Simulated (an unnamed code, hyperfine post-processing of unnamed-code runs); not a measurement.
# KCrF6: working out a paramagnetic 19F shift

A spin-polarised calculation (DFT, PBEsol+U, plane-wave PAW, default files (PAW set soft_2), collinear spin, scalar-relativistic; the unnamed code) with all Cr moments parallel (S = 0.5 each) puts a spin density ρ↑ − ρ↓ of 0.004664 e/Å³, counted along the moments, at one F nucleus (bonded to 1 Cr at 1.77 Å). Take g = 2, spin-only moments and Θ = 0 K (a pure Curie law); γ/2π of 19F is 40.0776 MHz/T.

**Task.** Find the contact field, the hyperfine constant and the contact shift at 320 K and 400 K, supposing that the crystal is a paramagnet with these local moments at both.

1. A spin density ρ_s carries a moment density μB ρ_s, and the contact field is B_c = (2μ₀/3) μB ρ_s. For 1 e/Å³ that is 7.769 T, so B_c = 0.03623 T.

2. With H = A S·I summed over the ions, A = γB_c/(2πS) = 40.0776 × 0.03623 / 0.5 = 2.90 MHz.

3. In a field B0 the paramagnet reaches only a fraction of saturation, M/M_sat = g μB (S + 1) B0 / [3 k_B (T − Θ)]. At 320 K this is 2.0991e-03 per tesla, or 1.97 % at 9.4 T.

4. The shift is that fraction of B_c over B0, so B0 drops out: δ = 0.03623 × 2.0991e-03 × 10⁶ = 76 ppm at 320 K.

5. At 400 K it scales by (320 − Θ)/(400 − Θ) = 0.800, to 61 ppm.

6. The sign says that the spin at the nucleus is parallel to the Cr moments. Over this level and the 1 other of the session's ladder with the same moment and an open gap (any hybrids aside), the field runs from 0.0362 to 0.279 T. The valence electrons alone give -0.165 T; the rest is the cores' response, which is the less certain part. Orbital and pseudocontact parts are not included.

Measured cost of this study's runs, whether or not they are used above (unnamed code, KCrF6, 16 atoms, k-mesh 5×5×3), all on 4 threads of Arm Neoverse V1, shared host:

| run | level | charge | cutoff | runs | wall time |
| --- | --- | --- | --- | --- | --- |
| relaxation of atoms and fields at the nuclei | PBEsol+U, spin-polarised | 0 | 420 eV | 1 | 1.9 min |
| SCF and fields at the nuclei | PBEsol+U, spin-polarised | 0 | 420 eV | 2 | 28 to 78 s each |
| SCF and fields at the nuclei | PBEsol, spin-polarised | 0 | 420 eV | 1 | 53 s |
| SCF and fields at the nuclei | r2SCAN, spin-polarised | 0 | 500 eV | 1 | 91 s |
| SCF and fields at the nuclei (altered settings) | PBEsol+U, spin-polarised | +1 | 420 eV | 1 | 62 s |
| SCF and fields at the nuclei (altered settings) | PBEsol+U, spin-polarised | 0 | 420 eV | 1 | 57 s |

[Hosts, paths, dates, database ids (printed as entryN), source tags and the programs' standing remarks are cut or masked in the printed files.]
